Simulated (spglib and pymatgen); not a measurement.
Space group Cmmm (No. 65); a = 6.4455 Å, b = 6.6649 Å, c = 2.9125 Å, α = 90.00°, β = 90.00°, γ = 90.00°

```tsv
atom	site	symmetry	x	y	z
Cr	2a	mmm	0.0000	0.0000	0.0000
Mo	2c	mmm	0.0000	0.5000	0.5000
O	4h	2mm	0.2958	0.5000	0.5000
O	4i	m2m	0.0000	0.2948	0.0000
```

Problem. Do the factor-group analysis of the Γ-point phonons.

Solution. Point group mmm, 6 atoms in the primitive cell, 18 modes. Γ = 2Ag + 2B1g + B2g + B3g + 4B1u + 4B2u + 4B3u. Acoustic: B1u + B2u + B3u. IR active: 3B1u + 3B2u + 3B3u. Raman active: 2Ag + 2B1g + B2g + B3g. Silent: none. (Labels as in phonopy's character tables, standard setting.)

Coordinates from mp-1213733 of the Materials Project (computed, not measured). (spglib and pymatgen; tolerance 0.01 Å.)
